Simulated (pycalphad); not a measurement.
Source of the numbers: pycalphad with the COST 507 light-alloy database (1999); pressure 1 atm. No gas phase is included, though pure Mg would boil below 1650 K. The database dates from 1999; later assessments differ in places, in temperatures and in the compounds included. Diffusion is slow at the low end, where real alloys seldom reach equilibrium.

Task: How does the equilibrium phase assembly of Mg-88.4Y (at.%) change on cooling from 1650 K to 350 K?

Result: 
```csv
T (K),phases above,phases below
1592.3,bcc + liquid,bcc
1581.4,bcc,bcc + hcp
1439.5,bcc + hcp,hcp
959.0,hcp,hcp + MGY_GAMMA
```
Changes were sought between steps of 25 K, so a narrower field can be missed. At the top of the range, 1650 K, the alloy is not yet fully liquid: it holds bcc + liquid.

Database names, with the compositions (at.%) that they take in these runs: MGY_GAMMA: Mg 50 Y 50.
